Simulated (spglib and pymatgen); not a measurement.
# Sr$_{3}$Sc$_{2}$Cu$_{2}$S$_{2}$O$_{5}$ in I4/mmm

```cif
data_Cu4O10S4Sc4Sr6
_chemical_formula_sum 'Sr6 Sc4 Cu4 S4 O10'
_space_group_name_H-M_alt 'I4/mmm'
_space_group_IT_number 139
_space_group_name_Hall '-I 4 2'
_cell_length_a 4.09630
_cell_length_b 4.09630
_cell_length_c 26.15836
_cell_angle_alpha 90.000
_cell_angle_beta 90.000
_cell_angle_gamma 90.000
loop_
_atom_site_label
_atom_site_type_symbol
_atom_site_symmetry_multiplicity
_atom_site_Wyckoff_symbol
_atom_site_fract_x
_atom_site_fract_y
_atom_site_fract_z
_atom_site_occupancy
Sr1 Sr 2 b 0.00000 0.00000 0.50000 1
Sr2 Sr 4 e 0.00000 0.00000 0.35512 1
Sc1 Sc 4 e 0.00000 0.00000 0.07629 1
Cu1 Cu 4 d 0.00000 0.50000 0.25000 1
S1 S 4 e 0.00000 0.00000 0.19918 1
O1 O 2 a 0.00000 0.00000 0.00000 1
O2 O 8 g 0.00000 0.50000 0.08672 1
```

Task: What layers does a cut along (001) meet, and what is the surface unit cell?

Result: Surface mesh 4.096 Å × 4.096 Å, angle 90.0°, area 16.78 Å². The stacking repeats (up to a lateral shift) every 13.079 Å. Layers (atoms within 0.1 Å grouped), per mesh:

| layer | height (Å) | atoms | gap to next (Å) |
|---|---|---|---|
| 1 | 0.00 | Sc | 0.27 |
| 2 | 0.27 | O2 | 1.52 |
| 3 | 1.79 | Sr | 1.42 |
| 4 | 3.21 | S | 1.33 |
| 5 | 4.54 | Cu2 | 1.33 |
| 6 | 5.87 | S | 1.42 |
| 7 | 7.29 | Sr | 1.52 |
| 8 | 8.82 | O2 | 0.27 |
| 9 | 9.09 | Sc | 2.00 |
| 10 | 11.08 | O Sr | 2.00 |

Coordinates from mp-15900 of the Materials Project (computed, not measured). Analysis: spglib and pymatgen, 0.01 Å.
